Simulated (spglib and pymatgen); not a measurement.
This cell was written in a non-standard basis with a shifted origin.

```
CELL_PARAMETERS angstrom
      5.53147     3.71465    -1.94705
     -5.42975     8.62128    -1.46925
     -0.95712    -5.48577     4.14452
ATOMIC_POSITIONS crystal
  Na 0.49041 0.08221 0.01423
  Nd 0.49041 0.83221 0.26423
  O  0.21622 0.25303 0.08794
  O  0.92574 0.09303 0.12630
  O  0.57002 0.17264 0.51835
  O  0.72324 0.40547 0.23624
  O  0.28332 0.52722 0.07507
  O  0.41044 0.73431 0.76344
  O  0.74264 0.65770 0.17603
  O  0.05166 0.81428 0.13047
  W  0.49041 0.33221 0.76423
  W  0.49041 0.58221 0.51423
```

### Question
Determine the space group and list the independent atoms.

### Answer
Tetragonal, point group -4, Pearson symbol tI24; the primitive cell holds 12 atoms. Sites, in one of the equivalent choices of origin:

Space group I-4 (No. 82); a = 5.3750 Å, b = 5.3750 Å, c = 11.6175 Å, α = 90.00°, β = 90.00°, γ = 90.00°

```json
[
 {"atom": "Na", "site": "2a", "symmetry": "-4..", "x": "0.0000", "y": "0.0000", "z": "0.0000"},
 {"atom": "Nd", "site": "2d", "symmetry": "-4..", "x": "0.5000", "y": "0.0000", "z": "0.2500"},
 {"atom": "W", "site": "2c", "symmetry": "-4..", "x": "0.0000", "y": "0.5000", "z": "0.2500"},
 {"atom": "W", "site": "2b", "symmetry": "-4..", "x": "0.0000", "y": "0.0000", "z": "0.5000"},
 {"atom": "O", "site": "8g", "symmetry": "1", "x": "0.2425", "y": "0.3438", "z": "0.3330"},
 {"atom": "O", "site": "8g", "symmetry": "1", "x": "0.3565", "y": "0.2594", "z": "0.0885"}
]
```

The structure is the DFT-relaxed one (GGA, GGA+U or r2SCAN) of Materials Project entry mp-1220977. Worked out with spglib and pymatgen to 0.01 Å.
